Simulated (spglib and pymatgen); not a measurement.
# In$_{2}$Co$_{3}$S$_{2}$ structure problem

A powder of In2Co3S2 is trigonal.

Simulated powder pattern, Cu Kα, λ = 1.54184 Å (kinematic, ideal powder, no thermal factors, no anomalous dispersion; the 18 strongest lines at most, above 1 %, up to 2θ = 90°):

| 2θ (°) | I/Imax (%) |
|---|---|
| 19.42 | 40 |
| 20.49 | 11 |
| 23.40 | 35 |
| 32.66 | 68 |
| 33.98 | 69 |
| 39.44 | 55 |
| 40.01 | 30 |
| 41.67 | 90 |
| 47.85 | 100 |
| 52.11 | 19 |
| 53.02 | 13 |
| 59.98 | 22 |
| 60.81 | 16 |
| 68.44 | 27 |
| 71.53 | 30 |
| 81.96 | 16 |
| 84.88 | 28 |
| 86.34 | 9.8 |

Q: Index the lines and give the lattice centring and cell parameters.

A: Centring R, a = b = 5.2763 Å, c = 13.7090 Å, α = β = 90.00°, γ = 120.00°. Lines: 19.42° (0003), 20.49° (1 0 -1 1), 23.40° (0 1 -1 2), 32.66° (1 0 -1 4), 33.98° (1 1 -2 0), 39.44° (0006)+(1 1 -2 3), 40.01° (0 2 -2 1), 41.67° (2 0 -2 2), 47.85° (0 2 -2 4), 52.11° (2 0 -2 5), 53.02° (1 1 -2 6), 59.98° (2 1 -3 4), 60.81° (3 0 -3 0)+(0009), 68.44° (2 0 -2 8), 71.53° (2 2 -4 0), 81.96° (0 2 -2 10), 84.88° (2 2 -4 6)+(0 0 0 12), 86.34° (0 4 -4 2). The structure behind the pattern has space group R-3m, hexagonal axes (No. 166); the lines alone need not fix it.

Coordinates from mp-19804 of the Materials Project (computed, not measured). By spglib and pymatgen, symprec 0.01 Å.
